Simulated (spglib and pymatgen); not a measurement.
## TmCuSi in P6₃/mmc

Space group P6₃/mmc (No. 194); a = 4.085 Å, b = 4.085 Å, c = 7.334 Å, α = 90.00°, β = 90.00°, γ = 120.00°

```tsv
atom	site	symmetry	x	y	z
Tm	2a	-3m.	0.0000	0.0000	0.0000
Si	2d	-6m2	0.6667	0.3333	0.2500
Cu	2c	-6m2	0.3333	0.6667	0.2500
```

Task: Generate every atomic position in the conventional cell.

Result: 6 atoms, in fractional coordinates:

```tsv
atom	x	y	z
Tm	0.0000	0.0000	0.0000
Tm	0.0000	0.0000	0.5000
Si	0.3333	0.6667	0.7500
Si	0.6667	0.3333	0.2500
Cu	0.3333	0.6667	0.2500
Cu	0.6667	0.3333	0.7500
```

Coordinates from mp-8123 of the Materials Project (computed, not measured). Analysis: spglib and pymatgen, 0.01 Å.
